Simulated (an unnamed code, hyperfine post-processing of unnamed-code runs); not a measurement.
# Li2MnPHO5: isotropic lines and sites in a paramagnetic 7Li spectrum

Calculated values: DFT, PBEsol+U, plane-wave PAW, default files (PAW set soft_2), collinear spin, scalar-relativistic (unnamed code), contact and point-dipole shifts scaled to 320 K with Θ = 0 K (a pure Curie law); spin-only moments, above the ordering temperature.

```cif
data_structure
_symmetry_space_group_name_H-M 'P 1'
_symmetry_Int_Tables_number 1
_cell_length_a 5.4522
_cell_length_b 5.5954
_cell_length_c 7.7314
_cell_angle_alpha 108.708
_cell_angle_beta 108.762
_cell_angle_gamma 93.909
_cell_volume 207.63
loop_
_atom_site_label
_atom_site_type_symbol
_atom_site_fract_x
_atom_site_fract_y
_atom_site_fract_z
_atom_site_occupancy
Mn1 Mn 0.00002 0.00008 0.99998 1
Mn2 Mn 0.00005 0.00010 0.49996 1
P3 P 0.32788 0.63011 0.75747 1
P4 P 0.67210 0.36990 0.24255 1
O5 O 0.18098 0.92877 0.27245 1
O6 O 0.81903 0.07127 0.72758 1
O7 O 0.34715 0.34352 0.66199 1
O8 O 0.65277 0.65648 0.33801 1
O9 O 0.71287 0.23097 0.39364 1
O10 O 0.28696 0.76904 0.60638 1
O11 O 0.59480 0.76824 0.92846 1
O12 O 0.40527 0.23173 0.07147 1
O13 O 0.09946 0.64539 0.83577 1
O14 O 0.90068 0.35465 0.16442 1
Li15 Li 0.49514 0.84753 0.16245 1
Li16 Li 0.50467 0.15221 0.83739 1
Li17 Li 0.76075 0.39153 0.68297 1
Li18 Li 0.23926 0.60856 0.31715 1
H19 H 0.32243 0.07968 0.35713 1
H20 H 0.67776 0.92026 0.64277 1
```

7Li MAS at 2.35 T (38.9 MHz), 40 kHz, 320 K; contact and dipolar shift alone, no orbital or quadrupolar part; lines under 1.5 % of the strongest are left out. NMR lines, with heights relative to the strongest:

| position (ppm) | intensity |
| --- | --- |
| -1898.8 | 6.1 |
| -1885.3 | 2.0 |
| -870.2 | 45 |
| -856.7 | 27 |
| 158.4 | 62 |
| 171.9 | 100 |
| 1187.0 | 23 |
| 1200.4 | 17 |
| 2215.6 | 14 |
| 2229.0 | 6.7 |
| 3244.1 | 2.5 |

**Question.** Which lines are isotropic ones rather than spinning sidebands, and which Li atoms give them?

Sidebands are spaced by 1029 ppm (the spinning rate over the resonance of 38.9 MHz). An isotropic line need not be the tallest: it is the area-weighted centre of its own family of sidebands, and the one that stays put when the rate is changed. Isotropic shifts: 158 ppm for atom 15 and the 1 atom equivalent to it (4 Mn through links of 74 to 83° (2), 84 to 86° (2), 112° (1) and 154° (1)), reduced anisotropy 2520 ppm; 172 ppm for atom 17 and the 1 atom equivalent to it (4 Mn through links of 84 to 85° (2), 106° (1) and 131 to 133° (2)), reduced anisotropy 1740 ppm. The families' total areas stand as 1:1; where areas are equal the match rests on the calculation.

Wall times in the study that this comes from, which may hold more runs than are used here (unnamed code, Li2MnPHO5, 20 atoms, k-mesh 4×4×3, cutoff 420 eV), all on 4 threads of Arm Neoverse V1, shared host:

| run | level | runs | wall time |
| --- | --- | --- | --- |
| relaxation of atoms and fields at the nuclei | PBEsol+U, spin-polarised | 1 | 4 min |
| SCF and fields at the nuclei | PBEsol+U, spin-polarised | 4 | 37 to 48 s each |
| SCF and fields at the nuclei | LDA+U, spin-polarised | 1 | 49 s |
| SCF and fields at the nuclei (altered settings) | PBEsol+U, spin-polarised | 1 | 54 s |

[Logs are printed without paths, hosts, clocks, repeated set-up lines and the standing remarks that a program may print on its own settings, such as how far it seeks lower states.]

[Hosts, paths, dates, database ids (printed as entryN), source tags and the programs' standing remarks are cut or masked in the printed files.]
